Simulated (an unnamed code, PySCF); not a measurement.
Potential energy curve for SiH (cation, charge +1), singlet. Each curve is given relative to its own lowest point near equilibrium.

```json
[
 {"R / Å": "1.24", "A": "21.0", "B": "22.4", "C": "21.5", "D": "25.1"},
 {"R / Å": "1.32", "A": "8.8", "B": "10.0", "C": "9.4", "D": "11.7"},
 {"R / Å": "1.37", "A": "4.2", "B": "5.1", "C": "4.7", "D": "6.4"},
 {"R / Å": "1.44", "A": "0.8", "B": "1.2", "C": "1.1", "D": "1.9"},
 {"R / Å": "1.45", "A": "0.5", "B": "0.9", "C": "0.8", "D": "1.5"},
 {"R / Å": "1.52", "A": "0.0", "B": "0.0", "C": "0.0", "D": "0.0"},
 {"R / Å": "1.58", "A": "1.1", "B": "0.7", "C": "0.8", "D": "0.3"},
 {"R / Å": "1.61", "A": "2.1", "B": "1.5", "C": "1.6", "D": "0.8"},
 {"R / Å": "1.65", "A": "3.8", "B": "2.9", "C": "3.0", "D": "1.9"},
 {"R / Å": "1.77", "A": "10.7", "B": "9.0", "C": "8.9", "D": "7.0"},
 {"R / Å": "1.86", "A": "17.2", "B": "14.9", "C": "14.3", "D": "12.0"},
 {"R / Å": "2.07", "A": "34.3", "B": "34.0", "C": "28.2", "D": "25.3"},
 {"R / Å": "2.30", "A": "53.6", "B": "—", "C": "42.5", "D": "39.9"},
 {"R / Å": "2.54", "A": "72.6", "B": "—", "C": "54.6", "D": "53.8"},
 {"R / Å": "2.71", "A": "84.9", "B": "—", "C": "61.1", "D": "62.4"},
 {"R / Å": "3.06", "A": "106.5", "B": "—", "C": "69.8", "D": "76.8"},
 {"R / Å": "3.32", "A": "119.7", "B": "—", "C": "73.2", "D": "84.8"},
 {"R / Å": "3.77", "A": "137.1", "B": "—", "C": "—", "D": "94.4"},
 {"R / Å": "4.12", "A": "147.0", "B": "—", "C": "—", "D": "98.9"},
 {"R / Å": "4.58", "A": "156.3", "B": "—", "C": "—", "D": "102.2"},
 {"R / Å": "5.35", "A": "165.7", "B": "—", "C": "—", "D": "104.1"},
 {"R / Å": "6.10", "A": "170.7", "B": "—", "C": "—", "D": "104.1"}
]
```

Energies in kcal/mol.

Which curve belongs to which method? The methods are the unnamed code with FIC MRCISD+Q on CASSCF(4,5)/aug-cc-pVTZ, frozen core; RHF/aug-cc-pVTZ (unnamed code); PySCF with restricted BP86/6-31G*, spherical d; MP2 on UHF/aug-cc-pVTZ, frozen core in the unnamed code.

A is RHF; B is UMP2; C is MRCISD+Q; D is RKS-BP86/6-31G*.

Dashes: no converged value, or the column stops at the first point that the program doubted or that broke a chosen test of continuity, which isn't proof of a fault.

The restricted form behind RKS-BP86/6-31G*, RHF keeps the bonding electrons paired and can't separate into open-shell fragments. The unrestricted determinant behind UMP2 is spin-contaminated at 1.24 to 1.65, 2.07 to 6.10 Å (<S²> up to 1.0, against 0.00 for a pure singlet).
